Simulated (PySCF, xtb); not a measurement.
AlF, SMILES [Al][F] (connectivity only; charge and spin as stated), neutral, multiplicity 1.

Harmonic wavenumbers (cm⁻¹) from GFN2-xTB in xtb 6.7.1 at its own minimum, in rising order: 767.

Problem. What does PBE-D3(BJ)/def2-TZVPD in PySCF give at its own minimum? (The exact figures need the calculation; the answer reports its results.)

Solution. 742. Paired by order, the mean absolute difference is 25 cm⁻¹ and the zero-point energies are 1.1 and 1.1 kcal/mol.
